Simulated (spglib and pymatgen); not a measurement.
## Cu3AsS4 structure problem

Data:

```
CELL_PARAMETERS angstrom
      5.25921     0.00000     0.00000
      0.00000     5.25921     0.00000
      0.00000     0.00000     5.25921
ATOMIC_POSITIONS crystal
  Cu 0.00000 0.50000 0.50000
  Cu 0.50000 0.00000 0.50000
  Cu 0.50000 0.50000 0.00000
  As 0.00000 0.00000 0.00000
  S  0.25268 0.74732 0.74732
  S  0.74732 0.74732 0.25268
  S  0.74732 0.25268 0.74732
  S  0.25268 0.25268 0.25268
```

Task: Reduce this cell to its standard setting and name the space group.

Result: Cubic, point group -43m, Pearson symbol cP8; the primitive cell holds 8 atoms. Sites, in one of the equivalent choices of origin:

Space group P-43m (No. 215); a = 5.2592 Å, b = 5.2592 Å, c = 5.2592 Å, α = 90.00°, β = 90.00°, γ = 90.00°

| atom | site | symmetry | x | y | z |
|---|---|---|---|---|---|
| Cu | 3c | -42.m | 0.0000 | 0.5000 | 0.5000 |
| As | 1a | -43m | 0.0000 | 0.0000 | 0.0000 |
| S | 4e | .3m | 0.2527 | 0.2527 | 0.2527 |

Structure: Materials Project mp-20545, relaxed with DFT. (spglib and pymatgen; tolerance 0.01 Å.)
